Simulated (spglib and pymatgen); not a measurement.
HfFe$_{2}$: a form to analyse

The cell below is in an arbitrary setting: basis, origin, orientation and order of atoms are not standard.

```
CELL_PARAMETERS angstrom
     -7.01882     0.00000     0.00000
      3.50941     0.00000     3.50941
      3.50941     3.50941     0.00000
ATOMIC_POSITIONS crystal
  Fe 0.66734 0.36834 0.47553
  Fe 0.16734 0.86834 0.47553
  Fe 0.66734 0.36834 0.97553
  Fe 0.66734 0.86834 0.97553
  Hf 0.29234 0.61834 0.22553
  Hf 0.04234 0.11834 0.72553
```

Task: Reduce this cell to its standard setting and name the space group.

Result: Cubic, point group m-3m, Pearson symbol cF24, cubic Laves (MgCu2 type) structure; the primitive cell holds 6 atoms. Sites, in one of the equivalent choices of origin:

Space group Fd-3m, origin choice 1 (No. 227); a = 7.0188 Å, b = 7.0188 Å, c = 7.0188 Å, α = 90.00°, β = 90.00°, γ = 90.00°

| atom | site | symmetry | x | y | z |
|---|---|---|---|---|---|
| Hf | 8a | -43m | 0.0000 | 0.0000 | 0.0000 |
| Fe | 16d | .-3m | 0.6250 | 0.6250 | 0.6250 |

Structure: Materials Project mp-333, relaxed with DFT. (spglib and pymatgen; tolerance 0.01 Å.)
